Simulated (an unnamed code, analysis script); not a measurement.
# Calculated records

Some values are withheld and marked by numbers in brackets.

```
! title: Energy of spin spirals in a free-standing square Mo monolayer, spacing 3.288 Å
! method: PBEsol, PAW set soft_1 (files made for PBE); spin spirals by the generalised Bloch theorem, no spin–orbit coupling (and 2 further levels or steps)
! program: the unnamed code and analysis script 1
! settings of one run: cutoff 420 eV, 16×16×1 k-mesh, Fermi-Dirac occupations, smearing width 0.05 eV, cone angle 90 °, wavevectors 7, starting moments 3.18 μB
! notes: The fit misses by 1.0 % of the energy range, so the shells describe the path well, though few points can’t fix distant couplings. In a sheet or chain isotropic couplings alone give no order above 0 K (Mermin and Wagner), so the mean-field number is only an energy scale. The cell was taken as built, with atoms unrelaxed. In doubt: the program’s search for lower states was switched off, so a lower magnetic state than those reached may exist.
! lowest point of the path: [1]
! highest point: 0 meV a magnetic atom
! J of the nearest shell: -69.8 meV
! mean-field temperature: 2074 K
CELL_PARAMETERS angstrom
3.28800 0.00000 0.00000
0.00000 3.28800 0.00000
0.00000 0.00000 14.00000
ATOMIC_POSITIONS crystal
Mo 0.00000 0.00000 0.50000
```

Fill in the bracketed values.

[1] lowest point of the path (free-standing square Mo monolayer, spacing 3.288 Å): q = (0.5, 0.5, 0), -557 meV a magnetic atom from q = 0. The state at q = (0.5, 0.5, 0) lies 557 meV a magnetic atom below the ferromagnetic start, so that start is not the lowest state; a flat spiral with q made of halves, on one magnetic atom a cell, is a collinear order of a doubled cell.

Measured cost of this study's runs, whether or not they are used above (unnamed code, Mo, 1 atom, cutoff 420 eV), on shared hosts:

| run | level | k-mesh | hardware | runs | wall time |
| --- | --- | --- | --- | --- | --- |
| SCF | PBEsol, spin-polarised | 8×8×1 | 4 threads of Arm Neoverse V1 | 1 | 2.4 s |
| SCF, from a saved state | PBEsol, spin-polarised | 16×16×1 | 4 threads of Arm Neoverse V1 | 1 | 2.8 s |
| SCF, from a saved state | PBEsol, spin spiral | 16×16×1 | 1 thread of Arm Neoverse V1 | 7 | 17 to 90 s each |

Each time is that of one step. Some steps read the files of earlier runs, which need not all be listed here.

[Logs and program files are shortened in this print: banners, set-up blocks, solver, clock and traceback lines can be left out without a mark of their own.]

[Logs are printed without paths, hosts, clocks, repeated set-up lines and the standing remarks that a program may print on its own settings, such as how far it seeks lower states.]

[Hosts, paths, dates, database ids (printed as entryN), source tags and the programs' standing remarks are cut or masked in the printed files.]
